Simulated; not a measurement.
Input and output of a relaxation of cell and atoms for Rb2Te (Pnma, 12 atoms in the cell).

Method: PBEsol, default PAW files made with PBE (plane waves).

```yaml
crystal:
  lattice:
    - [9.01584, 0.00000, 0.00000]
    - [0.00000, 5.49651, 0.00000]
    - [0.00000, 0.00000, 10.99049]
  atoms:
    - { symbol: Rb, position: [0.46983, 0.75000, 0.32614] }
    - { symbol: Rb, position: [0.53017, 0.25000, 0.67386] }
    - { symbol: Rb, position: [0.03017, 0.25000, 0.82614] }
    - { symbol: Rb, position: [0.96983, 0.75000, 0.17386] }
    - { symbol: Rb, position: [0.35261, 0.75000, 0.92885] }
    - { symbol: Rb, position: [0.64739, 0.25000, 0.07115] }
    - { symbol: Rb, position: [0.14739, 0.25000, 0.42885] }
    - { symbol: Rb, position: [0.85261, 0.75000, 0.57115] }
    - { symbol: Te, position: [0.25159, 0.75000, 0.61735] }
    - { symbol: Te, position: [0.74841, 0.25000, 0.38265] }
    - { symbol: Te, position: [0.24841, 0.25000, 0.11735] }
    - { symbol: Te, position: [0.75159, 0.75000, 0.88265] }
```

Reference input (self-consistent single point, DFT, PBEsol, plane waves, default PAW files made with PBE): basis.ecutwfc = 30.9 Ry; kpoints.mp_grid.grid = 3 4 2; hamiltonian.xc = pbesol; hamiltonian.pseudopotentials = {kind: paw} (the program's default PAW files); scf.occupations.method = fixed. This run's input differs from it in these lines:

Input for the program:
```diff
@@ -20,3 +20,3 @@
 basis:
-  ecutwfc: 30.9 Ry
+  ecutwfc: 43.4 Ry
 kpoints:
@@ -28,2 +28,4 @@
   occupations: { method: fixed }
+relax:
+  cell: {}
 output:
```

Output (repeated stretches shortened):

```
   [... SCF lines of the steps left out ...]
relax step   1: F+E_penalty+E_count = -53353.67203481 eV  Δ(F+E_penalty+E_count) = +0.000e0 eV  max|allowed force component| = 1.666e-2 eV/Å  Δτ_max = 0.0000 Å  P = -0.218 GPa  Ω = 544.641 Å³  (7 SCF iters, dr2 threshold 1.00e-7 eV, accepted)
relax step   2: F+E_penalty+E_count = -53353.67683573 eV  Δ(F+E_penalty+E_count) = -4.801e-3 eV  max|allowed force component| = 5.267e-3 eV/Å  Δτ_max = 0.0079 Å  P = -0.111 GPa  Ω = 540.781 Å³  energy of the carried Pulay correction = +1.856e-5 eV  [...]
relax step   3: F+E_penalty+E_count = -53353.67859228 eV  Δ(F+E_penalty+E_count) = -1.757e-3 eV  max|allowed force component| = 3.172e-3 eV/Å  Δτ_max = 0.0044 Å  P = +0.003 GPa  Ω = 536.465 Å³  energy of the carried Pulay correction = +3.957e-5 eV  [...]
relax step   4: F+E_penalty+E_count = -53353.67855192 eV  Δ(F+E_penalty+E_count) = +4.036e-5 eV  max|allowed force component| = 3.177e-3 eV/Å  Δτ_max = 0.0000 Å  P = +0.003 GPa  Ω = 536.465 Å³  stress off target by 1.38e-2 GPa  SCF on the basis [...]
basis re-selected at this cell: Δ(F+E_penalty+E_count) = +4.036e-5 eV, ΔP = -0.000 GPa vs the last step
the relaxation is at rest under the 8 symmetry operations that the run kept from its start: a minimum is not shown …
Stability not checked: this state was not tested for a lower state beside it, because too few of the mixer's solves of this state at the end of the SCF gave a …
Free energy (F): -53353.678552 eV
Internal energy: -53353.678552 eV  (E = F + TS)
   [... lines left out ...]
Fermi energy:    3.947524 eV
  cell:  # Å, volume = 536.4654 Å³
   [... lines left out ...]
    - { symbol: Rb, position: [0.8522924850469588, 0.75, 0.5707056758526867] }
    - { symbol: Te, position: [0.25153413769320726, 0.75, 0.6170715271197001] }
    - { symbol: Te, position: [0.7484658623067928, 0.25, 0.3829284728802999] }
    - { symbol: Te, position: [0.2484658623067927, 0.25, 0.11707152711970009] }
    - { symbol: Te, position: [0.7515341376932073, 0.75, 0.8829284728803001] }
```

The run converged. 

Summary of the result:
* **Free energy E − TS (on the zero of these files)**: -53353.6786 eV
* **Top of the valence band (on the code's own zero)**: 3.95 eV
* **Gap on the k-point mesh**: 1.74 eV
* **Pressure**: 0.00 GPa
* **Largest force (vector length)**: 0.003 eV/Å
* **Final cell**: a = 8.9737 Å, b = 5.4814 Å, c = 10.9064 Å, α = 90.00°, β = 90.00°, γ = 90.00°
* **Final volume per atom**: 44.71 Å³
* **Relaxation steps**: 4

The starting cell comes from a database of computed structures (which also holds hypothetical and non-ambient phases and stackings), without a prior relaxation at this level. Its lattice was rescaled by a random factor within 2.5 % of one. Spin-orbit coupling is off. The relaxation keeps the symmetry of its start, so its end need not be a minimum. The program's pressure includes its estimate of the finite-basis (Pulay) stress.

Cost on one core of a shared machine: roughly 3 min.
